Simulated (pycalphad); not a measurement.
**Freezing of Sn-Zn alloys with rising Zn**

All values are pycalphad results on the COST 507 light-alloy database (1999) (1 atm), not direct measurements. These are 1990s assessments: newer ones move some temperatures and phases. Amounts are mole fractions of atoms.

Scheil-Gulliver runs (no diffusion in the solid, steps of 2 K) beside full equilibrium.

```tsv
alloy	liquidus (°C)	Scheil, half solid (°C)	Scheil, 80 % solid (°C)	Scheil, invariant end (°C)	liquid left at that end	equilibrium solidus (°C)
Sn-10.9Zn (wt.%)	225	at the invariant end	at the invariant end	199	0.95	199
Sn-39.78Zn (wt.%)	344	at the invariant end	at the invariant end	199	0.52	199
Sn-59.46Zn (wt.%)	367	324	at the invariant end	199	0.31	199
```
